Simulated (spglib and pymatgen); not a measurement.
Space group Immm (No. 71); a = 4.1661 Å, b = 5.3015 Å, c = 8.1761 Å, α = β = γ = 90.00°

```csv
atom,site,symmetry,x,y,z
Dy,4j,mm2,0.0000,0.5000,0.2015
Ga,2a,mmm,0.0000,0.0000,0.0000
Ni,4h,m2m,0.0000,0.2332,0.5000
```

In the conventional cell, repeated periodically, the Ni atom at (0.0000, 0.2332, 0.5000) of the first cell is removed; no atom relaxes.

Question: Give the symmetry of the changed crystal and its independent sites.

Answer: Orthorhombic, point group mm2 (order 4, from 8), Pearson symbol oP9. Geometry alone; nothing is said of energy. Sites in one of the equivalent settings:

Space group Pmm2 (No. 25); a = 4.1661 Å, b = 8.1761 Å, c = 5.3015 Å, α = 90.00°, β = 90.00°, γ = 90.00°

```json
[
 {"atom": "Dy", "site": "2g", "symmetry": "m..", "x": "0.0000", "y": "0.2015", "z": "0.5000"},
 {"atom": "Ga", "site": "1a", "symmetry": "mm2", "x": "0.0000", "y": "0.0000", "z": "0.0000"},
 {"atom": "Ni", "site": "1c", "symmetry": "mm2", "x": "0.5000", "y": "0.0000", "z": "0.2668"},
 {"atom": "Ni", "site": "1c", "symmetry": "mm2", "x": "0.5000", "y": "0.0000", "z": "0.7332"},
 {"atom": "Dy", "site": "2h", "symmetry": "m..", "x": "0.5000", "y": "0.2985", "z": "0.0000"},
 {"atom": "Ga", "site": "1d", "symmetry": "mm2", "x": "0.5000", "y": "0.5000", "z": "0.5000"},
 {"atom": "Ni", "site": "1b", "symmetry": "mm2", "x": "0.0000", "y": "0.5000", "z": "0.2332"}
]
```

Coordinates from mp-1206933 of the Materials Project (computed, not measured). (spglib and pymatgen; tolerance 0.01 Å.)
